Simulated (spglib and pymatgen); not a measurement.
# Tb3Pr: one structure

This cell was written in a non-standard basis with a shifted origin.

```
Tb3Pr
1.0
   -3.67406     6.36367     0.00000
   -7.34813     0.00000     0.00000
   -3.67406     6.36367     5.86929
Pr Tb
2 6
Direct
  0.12569   0.31294   0.00273
  0.29236   0.97961   0.50273
  0.79529   0.48254   0.50273
  0.28649   0.48254   0.50273
  0.79529   0.97374   0.50273
  0.62275   0.81001   0.00273
  0.62275   0.31881   0.00273
  0.13156   0.81001   0.00273
```

What is the symmetry of this crystal? Give space group, standard cell and sites.

Hexagonal, point group 6/mmm, Pearson symbol hP8; the primitive cell holds 8 atoms. Sites, in one of the equivalent choices of origin:

Space group P6₃/mmc (No. 194); a = b = 7.3481 Å, c = 5.8693 Å, α = β = 90.00°, γ = 120.00°

| atom | site | symmetry | x | y | z |
|---|---|---|---|---|---|
| Tb | 6h | mm2 | 0.1637 | 0.3275 | 0.2500 |
| Pr | 2d | -6m2 | 0.6667 | 0.3333 | 0.2500 |

Structure: Materials Project mp-1187318, relaxed with DFT. Worked out with spglib and pymatgen to 0.01 Å.
